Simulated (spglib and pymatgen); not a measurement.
Li3VS4 in P-43m

Space group P-43m (No. 215); a = b = c = 5.933 Å, α = β = γ = 90.00°

```json
[
 {"atom": "Li", "site": "3d", "symmetry": "-42.m", "x": "0.0000", "y": "0.0000", "z": "0.5000"},
 {"atom": "V", "site": "1a", "symmetry": "-43m", "x": "0.0000", "y": "0.0000", "z": "0.0000"},
 {"atom": "S", "site": "4e", "symmetry": ".3m", "x": "0.2090", "y": "0.2090", "z": "0.2090"}
]
```

### Question
Generate every atomic position in the conventional cell.

### Answer
8 atoms, in fractional coordinates:

| atom | x | y | z |
|---|---|---|---|
| Li | 0.0000 | 0.0000 | 0.5000 |
| Li | 0.0000 | 0.5000 | 0.0000 |
| Li | 0.5000 | 0.0000 | 0.0000 |
| V | 0.0000 | 0.0000 | 0.0000 |
| S | 0.2090 | 0.2090 | 0.2090 |
| S | 0.2090 | 0.7910 | 0.7910 |
| S | 0.7910 | 0.2090 | 0.7910 |
| S | 0.7910 | 0.7910 | 0.2090 |

Coordinates from mp-760375 of the Materials Project (computed, not measured). By spglib and pymatgen, symprec 0.01 Å.
